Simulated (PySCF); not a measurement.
Gas-phase reaction: 2 SiCl3 + 2 ClF = 2 SiCl3F + Cl2

Method: PySCF energies plus ideal-gas RRHO corrections (1 bar). † marks an energy on the PBE0/def2-TZVP geometry and frequencies; other levels use their own. MP2 and CCSD(T) freeze the core. Open shells (unrestricted): SiCl3 (multiplicity 2); the rest are closed-shell singlets. MP2 isn't extrapolated to the basis-set limit; its ΔH°(298 K) is -1024.1 kJ in def2-SVP and -1060.6 kJ in def2-TZVPP. CCSD(T) isn't extrapolated to the basis-set limit; its ΔH°(298 K) is -991.0 kJ in def2-SVP and -1026.0 kJ in def2-TZVPP. The harmonic model lacks anharmonicity and excited electronic states, which grow with temperature; levels with a mode under 35 cm⁻¹ are left out.

```csv
level,"ΔE electronic, kJ","ΔH°(298 K), kJ","ΔS°(298 K), J/K","ΔG°(600 K), kJ"
CCSD(T)/def2-SVP†,-1000,-991,-189,-878
HF/def2-TZVP†,-997,-988,-189,-875
MP2/def2-TZVPP†,-1069,-1061,-189,-947
PBE/def2-SVP,-939,-930,-189,-817
PBE0/def2-QZVP†,-988,-979,-189,-866
ωB97M-V/def2-TZVP†,-1036,-1027,-189,-914
ωB97X-V/def2-TZVP†,-1028,-1020,-189,-907
```
ΔH° is lowest at MP2/def2-TZVPP† and highest at PBE/def2-SVP. No reference value is set beside these.
